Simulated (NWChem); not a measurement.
System: fluoroethylene carbonate (C3H3FO3); SMILES C1(=O)O[C@@H](F)CO1

The following NWChem deck was run.

```
start job
memory heap 200 mb stack 900 mb global 1100 mb
geometry units angstroms noautosym nocenter noautoz
  O     -0.618520    -2.196206     0.227137
  C     -0.182492    -1.115258     0.036933
  O      1.064466    -0.703025     0.325170
  C      1.261869     0.612440    -0.146117
  C     -0.154937     1.094202    -0.434796
  F     -0.629668     1.831882     0.601273
  O     -0.874760    -0.085828    -0.535194
  H      1.741111     1.223297     0.630220
  H      1.888438     0.596268    -1.051765
  H     -0.279081     1.679101    -1.357714
end
basis spherical
  * library def2-svp
end
dft
  xc pbe0
  iterations 150
end
cosmo
  do_cosmo_vem 1
  solvent dmso
end
tddft
  nroots 3
  target 1
  notriplet
  algorithm 1
  civecs
  grad
    root 1
  end
end
task tddft gradient
```

All runs use the structure optimised with PBE0/def2-SVP. Solvent: dimethyl sulfoxide.

Lowest singlet excitation in solution, TDDFT at PBE0/def2-SVP with SMD, three treatments of the solvent's response.

### Question
Give the results of this calculation. (PBE0/def2-SVP, TDDFT with the vertical excitation model on SMD.) Quantities: ground-state reaction field (eV); corrected reaction field (eV); vertical excitation model (eV).

### Answer
| Item | Result |
|---|---|
| ground-state reaction field (eV) | 7.34 |
| corrected reaction field (eV) | 7.32 |
| vertical excitation model (eV) | 7.34 |
